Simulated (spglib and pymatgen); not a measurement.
```cif
data_Ca2Cl8Cs4
_chemical_formula_sum 'Cs4 Ca2 Cl8'
_space_group_name_H-M_alt 'I4/mmm'
_space_group_IT_number 139
_space_group_name_Hall '-I 4 2'
_cell_length_a 5.39163
_cell_length_b 5.39163
_cell_length_c 17.31035
_cell_angle_alpha 90.000
_cell_angle_beta 90.000
_cell_angle_gamma 90.000
loop_
_atom_site_label
_atom_site_type_symbol
_atom_site_symmetry_multiplicity
_atom_site_Wyckoff_symbol
_atom_site_fract_x
_atom_site_fract_y
_atom_site_fract_z
_atom_site_occupancy
Cs1 Cs 4 e 0.00000 0.00000 0.35648 1
Ca1 Ca 2 a 0.00000 0.00000 0.00000 1
Cl1 Cl 4 e 0.00000 0.00000 0.15765 1
Cl2 Cl 4 c 0.00000 0.50000 0.00000 1
```

Problem. Describe the stacking of atomic layers parallel to (110) and the surface mesh of an ideal cut.

Solution. Surface mesh 7.625 Å × 9.458 Å, angle 113.8°, area 65.99 Å². The stacking repeats (up to a lateral shift) every 3.812 Å. Layers (atoms within 0.1 Å grouped), per mesh:

| layer | height (Å) | atoms | formal charge | gap to next (Å) |
|---|---|---|---|---|
| 1 | 0.00 | Cl2 | -2 | 1.91 |
| 2 | 1.91 | Ca Cl2 Cs2 | +2 | 1.91 |

With formal charges Cs +1, Ca +2, Cl -1: every repeat unit of whole layers carries a dipole, Tasker type III (polar); the ideal cut needs charge compensation.

The structure is the DFT-relaxed one (GGA, GGA+U or r2SCAN) of Materials Project entry mp-1025185. By spglib and pymatgen, symprec 0.01 Å.
